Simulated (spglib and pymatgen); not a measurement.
# DyAl$_{3}$: a form to analyse

Space group R-3m, hexagonal axes (No. 166); a = b = 6.070 Å, c = 35.774 Å, α = β = 90.00°, γ = 120.00°

```csv
atom,site,symmetry,x,y,z
Dy,3a,-3m,0.0000,0.0000,0.0000
Dy,6c,3m,0.0000,0.0000,0.1309
Dy,6c,3m,0.0000,0.0000,0.4001
Al,9e,.2/m,0.0000,0.5000,0.0000
Al,18h,.m,0.5028,0.0055,0.1335
Al,18h,.m,0.3687,0.1844,0.0661
```

Problem. Which reflections appear in the electron diffraction pattern down [210]?

Solution. one of each Friedel pair, out to 0.53 1/Å (kinematic intensities, thin crystal, no double diffraction; above 0.5 % of the strongest):

| hkl | g (1/Å) | d (Å) | I (%) |
|---|---|---|---|
| 1 -2 0 | 0.329 | 3.035 | 14 |
| 0 0 15 | 0.419 | 2.385 | 100 |
| 1 -2 15 | 0.533 | 1.875 | 8.1 |
| 1 -2 -15 | 0.533 | 1.875 | 8.1 |

Coordinates from mp-1106237 of the Materials Project (computed, not measured). Worked out with spglib and pymatgen to 0.01 Å.
